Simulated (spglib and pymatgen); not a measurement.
**Y$_{2}$(Al$_{3}$Co)$_{3}$: a form to analyse**

An unreduced description of a crystal follows.

```xyz
28
Lattice="-1.5402 -5.0085 -5.1980 -11.9704 -10.0113 -2.4124 4.0265 5.4352 -6.4301" Properties=species:S:1:pos:R:3 pbc="T T T"
Al     0.5032    -0.9026    -8.9118
Al    -4.6452    -4.1240    -3.7405
Al    -9.8203   -10.0359    -5.2054
Al    -2.0481    -3.6407    -3.2334
Al    -9.7617    -9.9315    -9.4259
Al    -4.9744    -5.0309    -9.0586
Al    -2.0618    -0.6368    -7.8660
Al     2.0574     2.8527    -7.1917
Al    -7.2369    -6.5487    -9.3310
Al    -0.3730    -1.3795    -5.9084
Al    -4.5608    -5.0071    -6.3521
Al    -3.1177    -3.0592    -8.6567
Al    -8.8330    -7.7516    -4.1841
Al    -0.2051     1.3349    -7.4640
Al     0.6143     0.9048    -4.8872
Al   -12.9548   -14.2195    -8.2771
Al    -7.1579    -5.4905    -6.8592
Al    -7.2229    -7.8019   -12.8088
Co    -7.9878    -8.5761   -10.5558
Co    -5.3731    -7.0698    -7.6453
Co    -0.7451    -2.8460    -7.9498
Co     1.2681    -0.1284   -11.1649
Co   -10.0011   -11.2937    -7.3408
Co    -3.3599    -4.3523   -10.8603
Y     -0.7356    -0.8784    -2.8943
Y     -5.9179    -6.7823    -4.3570
Y     -3.2882    -2.3488    -5.7356
Y     -8.4704    -8.2528    -7.1983
```

Problem. Reduce this cell to its standard setting and name the space group.

Solution. Orthorhombic, point group mmm, Pearson symbol oS56; the primitive cell holds 28 atoms. Sites, in one of the equivalent choices of origin:

Space group Cmcm (No. 63); a = 12.7372 Å, b = 7.4613 Å, c = 9.3327 Å, α = 90.00°, β = 90.00°, γ = 90.00°

| atom | site | symmetry | x | y | z |
|---|---|---|---|---|---|
| Y | 8g | ..m | 0.3393 | 0.3326 | 0.2500 |
| Al | 4c | m2m | 0.0000 | 0.1250 | 0.2500 |
| Al | 8f | m.. | 0.0000 | 0.6678 | 0.0420 |
| Al | 8g | ..m | 0.1073 | 0.4460 | 0.2500 |
| Al | 16h | 1 | 0.1684 | 0.1667 | 0.0708 |
| Co | 4a | 2/m.. | 0.0000 | 0.0000 | 0.0000 |
| Co | 8e | 2.. | 0.3292 | 0.0000 | 0.0000 |

Structure: Materials Project mp-11486, relaxed with DFT. Worked out with spglib and pymatgen to 0.01 Å.
